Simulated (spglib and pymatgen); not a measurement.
**YSb(PbO₃)₂ in C2/c**

Space group C2/c (No. 15); a = 10.3522 Å, b = 5.9369 Å, c = 10.3116 Å, α = 90.00°, β = 108.85°, γ = 90.00°

```tsv
atom	site	symmetry	x	y	z
Y	4e	2	0.0000	0.2525	0.2500
Sb	4c	-1	0.2500	0.2500	0.0000
Pb	8f	1	0.1325	0.2137	0.6273
O	8f	1	0.1019	0.2075	0.0871
O	8f	1	0.3530	0.4633	0.1496
O	8f	1	0.3443	0.0149	0.6158
```

Q: Expand the sites to the full conventional cell.

A: 40 atoms, in fractional coordinates:

```csv
atom,x,y,z
Y,0.0000,0.2525,0.2500
Y,0.0000,0.7475,0.7500
Y,0.5000,0.2475,0.7500
Y,0.5000,0.7525,0.2500
Sb,0.2500,0.2500,0.0000
Sb,0.2500,0.7500,0.5000
Sb,0.7500,0.2500,0.5000
Sb,0.7500,0.7500,0.0000
Pb,0.1325,0.2137,0.6273
Pb,0.1325,0.7863,0.1273
Pb,0.3675,0.2863,0.3727
Pb,0.3675,0.7137,0.8727
Pb,0.6325,0.2863,0.1273
Pb,0.6325,0.7137,0.6273
Pb,0.8675,0.2137,0.8727
Pb,0.8675,0.7863,0.3727
O,0.1019,0.2075,0.0871
O,0.1019,0.7925,0.5871
O,0.3981,0.2925,0.9129
O,0.3981,0.7075,0.4129
O,0.6019,0.2925,0.5871
O,0.6019,0.7075,0.0871
O,0.8981,0.2075,0.4129
O,0.8981,0.7925,0.9129
O,0.1470,0.0367,0.8504
O,0.1470,0.9633,0.3504
O,0.3530,0.4633,0.1496
O,0.3530,0.5367,0.6496
O,0.6470,0.4633,0.3504
O,0.6470,0.5367,0.8504
O,0.8530,0.0367,0.6496
O,0.8530,0.9633,0.1496
O,0.1557,0.4851,0.3842
O,0.1557,0.5149,0.8842
O,0.3443,0.0149,0.6158
O,0.3443,0.9851,0.1158
O,0.6557,0.0149,0.8842
O,0.6557,0.9851,0.3842
O,0.8443,0.4851,0.1158
O,0.8443,0.5149,0.6158
```

Coordinates from mp-1105409 of the Materials Project (computed, not measured). Analysis: spglib and pymatgen, 0.01 Å.
